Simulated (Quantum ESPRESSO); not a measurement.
# A self-consistent single point of NaI (Fm-3m, 2 atoms in the cell) with Quantum ESPRESSO

Computed with PBE, SSSP 1.1.2 efficiency (PBE) pseudopotentials (plane waves; Quantum ESPRESSO).

Input as run:

```fortran
&CONTROL
    calculation = 'scf',
    prefix = 'nai',
    outdir = './work',
    pseudo_dir = './',
    tprnfor = .true.,
    tstress = .true.,
/
&SYSTEM
    ibrav = 0,
    nat = 2,
    ntyp = 2,
    ecutwfc = 40,
    ecutrho = 320,
    occupations = 'smearing',
    smearing = 'gauss',
    degauss = 0.00147,
/
&ELECTRONS
    conv_thr = 1e-10,
    mixing_beta = 0.7,
/
ATOMIC_SPECIES
Na    22.9898  na_pbe_v1.5.uspp.F.UPF
I    126.9045  I.pbe-n-kjpaw_psl.0.2.UPF
CELL_PARAMETERS {bohr}
   0.00000000     6.11583026     6.11583026
   6.11583026     0.00000000     6.11583026
   6.11583026     6.11583026     0.00000000
ATOMIC_POSITIONS {angstrom}
Na    0.00000000    0.00000000    0.00000000
I     3.23635800    3.23635800    3.23635800
K_POINTS {automatic}
6 6 6  0 0 0
```

Output, abridged:

```
     Message from routine setup:
     using ibrav=0 with symmetry is DISCOURAGED, use correct ibrav instead
     G-vector sticks info
     --------------------
     sticks:   dense  smooth     PW     G-vecs:    dense   smooth      PW
     Sum        1651     823    253                44375    15593    2637

     bravais-lattice index     =            0
     lattice parameter (alat)  =       8.6491  a.u.
     unit-cell volume          =     457.5054 (a.u.)^3
     number of atoms/cell      =            2
     number of atomic types    =            2
     number of electrons       =        16.00
     number of Kohn-Sham states=           12
     kinetic-energy cutoff     =      40.0000  Ry
     charge density cutoff     =     320.0000  Ry
     scf convergence threshold =      1.0E-10
     mixing beta               =       0.7000
     number of iterations used =            8  plain     mixing
     Exchange-correlation= SLA  PW   PBX  PBC
                           (   1   4   3   4   0   0   0)

     crystal axes: (cart. coord. in units of alat)
               a(1) = (   0.000000   0.707107   0.707107 )
               a(2) = (   0.707107   0.000000   0.707107 )
               a(3) = (   0.707107   0.707107   0.000000 )

     reciprocal axes: (cart. coord. in units 2 pi/alat)
               b(1) = ( -0.707107  0.707107  0.707107 )
               b(2) = (  0.707107 -0.707107  0.707107 )
               b(3) = (  0.707107  0.707107 -0.707107 )

     ./na_pbe_v1.5.uspp.F.UPF
     Pseudo is Ultrasoft, Zval =  9.0
     Using radial grid of  819 points,  5 beta functions with:
     Q(r) pseudized with  8 coefficients,  rinner =    1.250   1.250   1.250
                                                       1.250   1.250

     ./I.pbe-n-kjpaw_psl.0.2.UPF
     Pseudo is Projector augmented-wave + core cor, Zval =  7.0
     Shape of augmentation charge: PSQ
     Using radial grid of 1247 points,  4 beta functions with:
     Q(r) pseudized with 0 coefficients

     atomic species   valence    mass     pseudopotential
     Na                9.00    22.98980     Na( 1.00)
     I                 7.00   126.90450     I ( 1.00)

     48 Sym. Ops., with inversion, found

   Cartesian axes

     site n.     atom                  positions (alat units)
         1        Na     tau(   1) = (   0.0000000   0.0000000   0.0000000  )
         2        I      tau(   2) = (   0.7071068   0.7071068   0.7071068  )

     number of k points=    16  Gaussian smearing, width (Ry)=  0.0015
                       cart. coord. in units 2pi/alat
        k(    1) = (   0.0000000   0.0000000   0.0000000), wk =   0.0092593
        k(    2) = (   0.1178511   0.1178511  -0.1178511), wk =   0.0740741
        k(    3) = (   0.2357023   0.2357023  -0.2357023), wk =   0.0740741
   [... 13 lines left out ...]

     Dense  grid:    44375 G-vectors     FFT dimensions: (  50,  50,  50)

     Smooth grid:    15593 G-vectors     FFT dimensions: (  36,  36,  36)

     Initial potential from superposition of free atoms

     starting charge      15.9936, renormalised to      16.0000

     Self-consistent Calculation

     iteration #  1     ecut=    40.00 Ry     beta= 0.70
     Davidson diagonalization with overlap
     ethr =  1.00E-02,  avg # of iterations =  6.4

     Threshold (ethr) on eigenvalues was too large:
     Diagonalizing with lowered threshold

     Davidson diagonalization with overlap
     ethr =  1.26E-04,  avg # of iterations =  3.2

     total energy              =    -474.44122631 Ry
     estimated scf accuracy    <       0.01949215 Ry

     iteration #  2     ecut=    40.00 Ry     beta= 0.70
     Davidson diagonalization with overlap
     ethr =  1.22E-04,  avg # of iterations =  2.0

     total energy              =    -474.44536425 Ry
     estimated scf accuracy    <       0.00190479 Ry

     iteration #  3     ecut=    40.00 Ry     beta= 0.70
     Davidson diagonalization with overlap
     ethr =  1.19E-05,  avg # of iterations =  2.7

     total energy              =    -474.44576713 Ry
     estimated scf accuracy    <       0.00009333 Ry

   [... 3 blocks of this kind left out ...]

     iteration #  7     ecut=    40.00 Ry     beta= 0.70
     Davidson diagonalization with overlap
     ethr =  2.12E-10,  avg # of iterations =  2.1

     total energy              =    -474.44577948 Ry
     estimated scf accuracy    <          1.2E-10 Ry

     iteration #  8     ecut=    40.00 Ry     beta= 0.70
     Davidson diagonalization with overlap
     ethr =  7.49E-13,  avg # of iterations =  5.0

     End of self-consistent calculation

          k = 0.0000 0.0000 0.0000 (  1917 PWs)   bands (ev):

   -48.8083 -20.7238 -20.7238 -20.7238  -9.2966   1.7226   1.7226   1.7226
     5.3620   9.6095   9.6095   9.6095

          k = 0.1179 0.1179-0.1179 (  1952 PWs)   bands (ev):

   -48.8083 -20.7251 -20.7239 -20.7239  -9.2230   0.9893   1.6471   1.6471
     6.1711   9.1511   9.8084   9.8086

   [... 14 blocks of this kind left out ...]

     the Fermi energy is     3.6083 ev

!    total energy              =    -474.44577948 Ry
     estimated scf accuracy    <          4.5E-11 Ry
     smearing contrib. (-TS)   =      -0.00000000 Ry
     internal energy E=F+TS    =    -474.44577948 Ry

     The total energy is F=E-TS. E is the sum of the following terms:
     one-electron contribution =     -84.83981437 Ry
     hartree contribution      =      47.04024137 Ry
     xc contribution           =     -56.16441170 Ry
     ewald contribution        =     -59.95411759 Ry
     one-center paw contrib.   =    -320.52767719 Ry

     convergence has been achieved in   8 iterations

     Forces acting on atoms (cartesian axes, Ry/au):

     atom    1 type  1   force =     0.00000000   -0.00000000    0.00000000
     atom    2 type  2   force =     0.00000000    0.00000000    0.00000000

     Total force =     0.000000     Total SCF correction =     0.000000

          total   stress  (Ry/bohr**3)                   (kbar)     P=        4.55
   0.00003096   0.00000000   0.00000000            4.55        0.00        0.00
   0.00000000   0.00003096  -0.00000000            0.00        4.55       -0.00
   0.00000000   0.00000000   0.00003096            0.00        0.00        4.55

   JOB DONE.
```

The run converged in 8 iterations.

The starting cell comes from a database of computed structures (which also holds hypothetical and non-ambient phases and stackings), without a prior relaxation at this level. Its lattice was rescaled by a random factor within 2.5 % of one.
